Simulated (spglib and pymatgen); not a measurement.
The cell below is in an arbitrary setting: basis, origin, orientation and order of atoms are not standard.

```cif
data_BiMn7O12
_chemical_formula_sum 'Bi1 Mn7 O12'
_space_group_name_H-M_alt 'P 1'
_space_group_IT_number 1
_cell_length_a 6.55757
_cell_length_b 6.60126
_cell_length_c 7.64367
_cell_angle_alpha 54.222
_cell_angle_beta 125.245
_cell_angle_gamma 109.173
loop_
_space_group_symop_operation_xyz
  'x, y, z'
loop_
_atom_site_label
_atom_site_type_symbol
_atom_site_fract_x
_atom_site_fract_y
_atom_site_fract_z
_atom_site_occupancy
Bi1 Bi 0.31896 0.86882 0.29798 1
Mn1 Mn 0.81196 0.84582 0.33238 1
Mn2 Mn 0.80156 0.35142 0.83028 1
Mn3 Mn 0.29726 0.84712 0.83398 1
Mn4 Mn 0.29586 0.34352 0.33268 1
Mn5 Mn 0.79366 0.84572 0.83048 1
Mn6 Mn 0.29596 0.36182 0.81638 1
Mn7 Mn 0.79386 0.34372 0.32508 1
O1 O 0.16736 0.33362 0.00748 1
O2 O 0.48706 0.67652 0.83088 1
O3 O 0.78376 0.71722 0.62388 1
O4 O 0.43596 0.36822 0.64798 1
O5 O 0.60596 0.15582 0.50428 1
O6 O 0.81836 0.98582 0.03038 1
O7 O 0.97566 0.52552 0.14118 1
O8 O 0.11606 0.01152 0.85498 1
O9 O 0.46166 0.66592 0.20058 1
O10 O 0.98386 0.53372 0.49568 1
O11 O 0.59506 0.14492 0.15638 1
O12 O 0.12666 0.03692 0.47048 1
```

**Question.** Reduce this cell to its standard setting and name the space group.

**Answer.** Monoclinic, point group m, Pearson symbol mS40; the primitive cell holds 20 atoms. Sites, in one of the equivalent choices of origin:

Space group Cm (No. 8); a = 10.7434 Å, b = 7.5224 Å, c = 7.6252 Å, α = γ = 90.00°, β = 134.65°

```tsv
atom	site	symmetry	x	y	z
Mn	2a	m	0.4945	0.5000	0.4897
Mn	2a	m	0.4997	0.0000	0.0026
Mn	2a	m	0.0034	0.5000	0.5020
Mn	4b	1	0.2438	0.2420	0.9991
Mn	4b	1	0.2510	0.2489	0.4971
Bi	2a	m	0.4674	0.5000	0.9877
O	2a	m	0.1651	0.0000	0.8503
O	2a	m	0.3106	0.5000	0.4876
O	2a	m	0.3258	0.5000	0.1222
O	2a	m	0.1737	0.0000	0.4810
O	4b	1	0.0086	0.3088	0.8371
O	4b	1	0.1972	0.3272	0.6874
O	4b	1	0.4851	0.1918	0.1620
O	4b	1	0.3201	0.1802	0.3283
```

The structure is the DFT-relaxed one (GGA, GGA+U or r2SCAN) of Materials Project entry mp-1188529. Worked out with spglib and pymatgen to 0.01 Å.
